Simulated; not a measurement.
**Converging the plane-wave cutoff: InCl (Cm, 4 atoms in the cell)**

```yaml
crystal:
  lattice:
    - [2.21234, -6.23860, 0.00000]
    - [2.21234, 6.23860, 0.00000]
    - [0.00000, 0.00000, 4.55778]
  atoms:
    - { symbol: In, position: [0.38638, 0.61362, 0.26107] }
    - { symbol: In, position: [0.61362, 0.38638, 0.75010] }
    - { symbol: Cl, position: [0.15554, 0.84446, 0.26590] }
    - { symbol: Cl, position: [0.84446, 0.15554, 0.76590] }
```

Method of the run: PBEsol, default PAW files made with PBE (plane waves).

Base settings: basis.ecutwfc = 420 eV; kpoints.mp_grid.grid = 4 4 4; hamiltonian.xc = pbesol; hamiltonian.pseudopotentials = {kind: paw} (the program's default PAW files); scf.occupations.method = fermi_dirac; scf.occupations.width = 0.05 eV.

The second cell is the first with its lattice scaled by 0.98.

The mesh stays at the base's, so the ladder's end is converged at best in this setting alone.

The first pressure column holds the program's estimate of the finite-basis (Pulay) stress, which hides part of the cutoff error; the other is without it.

Only quantities that move along the ladder and can be compared are tabulated.

The count of work is k-points × plane waves × bands × iterations; it is no time. 

The starting cell comes from a database of computed structures (which also holds hypothetical and non-ambient phases and stackings), without a prior relaxation at this level. Its lattice was rescaled by up to half a per cent. One atom was moved a little off its site on purpose.

| basis.ecutwfc | free energy less the last step's (meV/atom) | energy of the compressed cell less the first (meV/atom) | pressure (GPa) | pressure without the Pulay estimate (GPa) | largest difference of a force vector from the last step's (eV/Å) | count of work / last |
|---|---|---|---|---|---|---|
| 145 eV | 33555.89 | -281.59 | -4.11 | -588.35 | 1.014 | 0.068 |
| 170 eV | 13316.54 | -78.98 | -1.93 | -293.69 | 0.281 | 0.079 |
| 190 eV | 6124.15 | -34.25 | -1.43 | -158.40 | 0.152 | 0.092 |
| 210 eV | 2768.24 | -71.08 | -2.77 | -83.56 | 0.130 | 0.095 |
| 230 eV | 1167.79 | -11.98 | -2.36 | -41.86 | 0.058 | 0.11 |
| 250 eV | 477.28 | -12.64 | -2.15 | -20.97 | 0.013 | 0.12 |
| 295 eV | 47.66 | -18.60 | -2.19 | -4.91 | 0.002 | 0.16 |
| 335 eV | 4.29 | -19.50 | -2.21 | -2.49 | 0.002 | 0.19 |
| 380 eV | 1.15 | -19.57 | -2.21 | -2.23 | 0.001 | 0.23 |
| 420 eV | 0.74 | -19.59 | -2.22 | -2.23 | 0.000 | 0.27 |
| 460 eV | 0.37 | -19.60 | -2.22 | -2.23 | 0.000 | 0.30 |
| 505 eV | 0.23 | -19.60 | -2.22 | -2.22 | 0.000 | 0.36 |
| 565 eV | 0.16 | -19.60 | -2.22 | -2.22 | 0.000 | 0.42 |
| 630 eV | 0.07 | -19.60 | -2.22 | -2.22 | 0.000 | 0.49 |
| 735 eV | 0.04 | -19.61 | -2.22 | -2.22 | 0.000 | 0.62 |
| 840 eV | 0.02 | -19.61 | -2.22 | -2.22 | 0.000 | 0.75 |
| 1010 eV | 0.00 | -19.61 | -2.22 | -2.22 | 0.000 | 1.0 |

Coarsest basis.ecutwfc that holds the energy of the compressed cell less the first within 2 meV/atom of the last step, with all finer ones: 295 eV, at 0.16 of the last step's count of work; the step before is off by 7.0 meV/atom.

Coarsest basis.ecutwfc that holds the pressure without the Pulay estimate within 0.2 GPa of the last step, with all finer ones: 380 eV, at 0.23 of the last step's count of work; the step before is off by 0.28 GPa.

Coarsest basis.ecutwfc that holds the forces within 0.01 eV/Å of the last step, with all finer ones: 295 eV, at 0.16 of the last step's count of work; the step before is off by 0.013 eV/Å.

The energy difference between the two cells stays within 1 meV/atom of the last step's from 335 eV on, the total only from 420 eV on: much of the error is common to both cells and cancels.

At the lowest cutoff the pressure without the Pulay estimate lies 586 GPa under the last step's, the usual sign of Pulay stress in an incomplete plane-wave basis.

Keys are those of the program.
